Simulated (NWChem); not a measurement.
Molecule: CH$_{6}$AlClSi; SMILES [CH3][Al]([SiH3])[Cl]

Results from NWChem. Pople sets run with spherical d functions. Medium grid unless said otherwise, to which SCAN and Minnesota functionals are sensitive. Geometry: optimised at PBE-D3(BJ)/def2-SVP. Total energies of different functionals are on different scales.

```csv
level,energy (Ha),highest occupied level (eV),orbital gap (eV),dipole (D)
B3LYP/6-31G*,-1033.9098,-7.30,5.58,2.15
PBE/6-31G*,-1033.3029,-6.38,___,2.12
r2SCAN0/6-31G*,-1033.7278,-7.73,6.27,2.23
LC-BLYP (range parameter 0.33 per bohr)/6-31G*,-1033.0609,-9.64,9.91,2.23
BP86/6-31G*,-1033.9370,-6.48,4.13,2.13
"LDA (Slater exchange, VWN5)/6-31G*",-1029.7323,-6.44,3.99,2.17
B97-D/6-31G*,-1033.8284,-6.36,4.19,2.11
r2SCAN/6-31G*,-1033.7379,-6.68,4.60,2.17
PW6B95/6-31G*,-1034.7494,-7.58,5.99,2.17
```

Q: What belongs in the gaps?

A: 
- PBE/6-31G*, orbital gap (eV): 4.09
